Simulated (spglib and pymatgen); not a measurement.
Simulated powder pattern, Fe Kα, λ = 1.93735 Å (kinematic, ideal powder, no thermal factors, no anomalous dispersion; the 14 strongest lines at most, above 1 %, up to 2θ = 90°):

```
2θ (°)  I/Imax (%)
------  ----------
11.04          100
22.18           14
37.90           20
44.35           66
51.50           36
57.49          5.9
60.46          5.9
68.46           19
69.60          4.2
70.94           13
72.96          2.7
81.02          2.1
84.64          2.2
85.29          9.1
```

**Question.** Pick the candidate that matches the pattern.
A. ScCo3C, Pm-3m (No. 221), a = b = c = 3.7809 Å, α = β = γ = 90.00°
B. Ca3C3Cl2, Cmcm (No. 63), a = 3.8405 Å, b = 13.4200 Å, c = 11.5230 Å, α = β = γ = 90.00°
C. Sc2CO, R-3m, hexagonal axes (No. 166), a = b = 3.2428 Å, c = 15.8702 Å, α = β = 90.00°, γ = 120.00°
D. Sc2CCl2, P-3m1 (No. 164), a = b = 3.4439 Å, c = 10.0712 Å, α = β = 90.00°, γ = 120.00°

**Answer.** D, Sc2CCl2, P-3m1 (No. 164), a = b = 3.4439 Å, c = 10.0712 Å, α = β = 90.00°, γ = 120.00°

Other candidates: Ca3C3Cl2, DFT-relaxed, Materials Project mp-28160; ScCo3C, DFT-relaxed, Materials Project mp-10270; Sc2CO, DFT-relaxed, Materials Project mp-1219429.

The structure is the DFT-relaxed one (GGA, GGA+U or r2SCAN) of Materials Project entry mp-28479. (spglib and pymatgen; tolerance 0.01 Å.)
